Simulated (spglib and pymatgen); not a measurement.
```yaml
crystal:
  lattice:
    - [6.82303, 0.00000, 0.00000]
    - [0.00000, 6.82303, 0.00000]
    - [0.00000, 0.00000, 4.58687]
  atoms:
    - { symbol: Yb, position: [0.32533, 0.82533, 0.50000] }
    - { symbol: Yb, position: [0.67467, 0.17467, 0.50000] }
    - { symbol: Yb, position: [0.17467, 0.32533, 0.50000] }
    - { symbol: Yb, position: [0.82533, 0.67467, 0.50000] }
    - { symbol: Al, position: [0.50000, 0.50000, 0.00000] }
    - { symbol: Al, position: [0.00000, 0.00000, 0.00000] }
    - { symbol: Si, position: [0.62379, 0.87621, 0.00000] }
    - { symbol: Si, position: [0.37621, 0.12379, 0.00000] }
    - { symbol: Si, position: [0.12379, 0.62379, 0.00000] }
    - { symbol: Si, position: [0.87621, 0.37621, 0.00000] }
```

### Question
Give the reciprocal lattice vectors (with 2π) and the volume of the Brillouin zone.

### Answer
rows in 1/Å:
```
0.9209  0.0000  0.0000
0.0000  0.9209  0.0000
0.0000  0.0000  1.3698
```

Zone volume 1.162 Å⁻³.

### Question
Reduce the Γ-centred 8×8×10 Monkhorst–Pack mesh by symmetry and time reversal: how many points are left?

### Answer
90 of 640.

Structure: Materials Project mp-10532, relaxed with DFT. By spglib and pymatgen, symprec 0.01 Å.
